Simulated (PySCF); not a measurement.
Gas-phase reaction: SiS + 2 O + H2O ⇌ S + SiO(OH)2

Method: PySCF energies plus ideal-gas RRHO corrections (1 bar). † marks an energy on the PBE0/def2-TZVP geometry and frequencies; other levels use their own. 6-31G* has spherical d functions here. Open shells (unrestricted): O (multiplicity 3), S (multiplicity 3); the rest are closed-shell singlets. Spin-orbit splitting is ignored; it lowers the true energy and changes the entropy of O, S. B3LYP is the form with VWN-RPA correlation. SiO(OH)2: computed as isolated molecules; such fragments, hydroxides, amides, oligomers or adducts are transient or little studied in the gas.

M06-2X/def2-TZVP† gives ΔH°(298 K) = -914 kJ.

Problem. What do BLYP/def2-TZVP†, B3LYP/6-31G*, PBE/def2-SVP give?

Solution. BLYP/def2-TZVP†: -898 kJ; B3LYP/6-31G*: -843 kJ; PBE/def2-SVP: -894 kJ. For scale, ΔH°(298 K) is -914 kJ at this level, -895 kJ at ωB97M-V/def2-TZVP†, and runs from -1742 to -540 kJ over the 20 levels computed.
